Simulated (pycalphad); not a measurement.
All values are pycalphad results on the COST 507 light-alloy database (1999) (1 atm), not direct measurements. The data set is of 1999 and partly superseded.

# Zn-22.96Mg (wt.%): equilibrium cooling sequence

```json
[
 {"T (°C)": "565.9", "phases above": "LIQUID", "phases below": "LAVES_C14 + LIQUID"},
 {"T (°C)": "417 ± 4", "phases above": "LAVES_C14 + LIQUID", "phases below": "LIQUID + MG2ZN3"},
 {"T (°C)": "347.0", "phases above": "LIQUID + MG2ZN3", "phases below": "MG2ZN3 + MGZN"}
]
```

Changes were sought between steps of 40 K, so a narrower field can be missed.

Database names, with the compositions (at.%) that they take in these runs: LAVES_C14: Zn 66 Mg 34; MG2ZN3: Zn 60 Mg 40; MGZN: Zn 52 Mg 48.
